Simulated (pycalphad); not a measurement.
An equivalent pycalphad script:

```python
from pycalphad import Database, equilibrium, calculate, variables as v
import numpy as np
db = Database('COST507.tdb')
comps = ['AL', 'TA', 'VA']
phases = ['AL3M_D022', 'AL3TA2_H', 'AL3TA2_L', 'BCC_A2', 'FCC_A1', 'LIQUID', 'SIGMA']
eq = equilibrium(db, comps, phases, {v.X('TA'): 0.754, v.T: np.arange(3050, 499, -50), v.P: 101325, v.N: 1}, output=['HM', 'SM'])
```

CALPHAD calculation (pycalphad, COST 507 light-alloy database (1999)), 1 atm. No gas phase is included, though pure Al would boil below 3050 K. The data set is of 1999 and partly superseded. Phase fractions are per mole of atoms. Diffusion is slow at the low end, where real alloys seldom reach equilibrium.

Results at three of the temperatures:

```
T = 2950.00 K, P = 101325 Pa, N = 1 mol of atoms
G = -246754 J/mol, H = 91398 J/mol, S = 114.63 J/(mol K)  (SER reference)
chemical potentials (J/mol): Al -273533, Ta -238018
phase             fraction      x(Al)      x(Ta)
LIQUID              1.0000     0.2460     0.7540
```

```
T = 2150.00 K, P = 101325 Pa, N = 1 mol of atoms
G = -162142 J/mol, H = 34527 J/mol, S = 91.47 J/(mol K)  (SER reference)
chemical potentials (J/mol): Al -183726, Ta -155100
phase             fraction      x(Al)      x(Ta)
SIGMA               0.8204     0.2769     0.7231
BCC_A2              0.1796     0.1049     0.8951
```

```
T = 700.00 K, P = 101325 Pa, N = 1 mol of atoms
G = -50077 J/mol, H = -9613 J/mol, S = 57.81 J/(mol K)  (SER reference)
chemical potentials (J/mol): Al -99065, Ta -34095
phase             fraction      x(Al)      x(Ta)
SIGMA               0.9214     0.2667     0.7333
BCC_A2              0.0786     0.0036     0.9964
```

Changes of the phase set, refined by bisection:

```
T (K)   phases above  phases below
------  ------------  ------------
2741.7        liquid  bcc + liquid
2270.5  bcc + liquid   bcc + SIGMA
```

Database names, with the compositions (at.%) that they take in these runs: SIGMA: Ta 72 Al 27. BCC_A2 is bcc.
